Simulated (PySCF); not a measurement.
Gas-phase reaction: AlCl3 ⇌ Al + 3 Cl

Method: PySCF energies (xtb for GFN2) plus ideal-gas RRHO corrections (1 bar). Table values come from the NASA 1993 polynomials. † marks an energy on the PBE0/def2-TZVP geometry and frequencies; other levels use their own. MP2 and CCSD(T) freeze the core. 6-31G* has spherical d functions here. Open shells (unrestricted): Al (multiplicity 2, electronic degeneracy 6), Cl (multiplicity 2, electronic degeneracy 6); the rest are closed-shell singlets. GFN2 has no spin-polarisation term. Spin-orbit splitting is ignored; it lowers the true energy and changes the entropy of Al, Cl. MP2 isn't extrapolated to the basis-set limit; its ΔH°(298 K) is 1251.2 kJ in def2-SVP and 1320.8 kJ in def2-TZVPP. CCSD(T) isn't extrapolated to the basis-set limit; its ΔH°(298 K) is 1194.1 kJ in def2-SVP and 1248.5 kJ in def2-TZVPP. The harmonic model lacks anharmonicity and excited electronic states, which grow with temperature; levels with a mode under 35 cm⁻¹ are left out. The table's entry may be an old estimate for AlCl3 (not checked at source).

ΔH° and ΔS° at 298 K: table 1278 kJ, 346 J/K; CCSD(T)/def2-TZVPP† 1248 kJ, 356 J/K; GFN2-xTB 1500 kJ, 353 J/K; HF/6-31G* 979 kJ, 358 J/K; MP2/def2-TZVPP† 1321 kJ, 356 J/K.

With the heat capacities included, give log10 K at 500, 1000, 1200, 1400, 2000 K for each.


```csv
T (K),table,CCSD(T)/def2-TZVPP†,GFN2-xTB,HF/6-31G*,MP2/def2-TZVPP†
500,-115.4,-111.8,-138.2,-83.6,-119.3
1000,-48.4,-46.4,-59.8,-32.3,-50.2
1200,-37.2,-35.6,-46.7,-23.7,-38.7
1400,-29.2,-27.8,-37.3,-17.6,-30.5
2000,-14.8,-13.8,-20.5,-6.6,-15.6
```
Ten kJ in ΔG° is worth 1.04 decades in K at 500 K and 0.26 at 2000 K. Holding ΔH° and ΔS° at their 298 K values would give -15.3 (table), -14.0 (CCSD(T)/def2-TZVPP†), -20.7 (GFN2-xTB) at 2000 K.
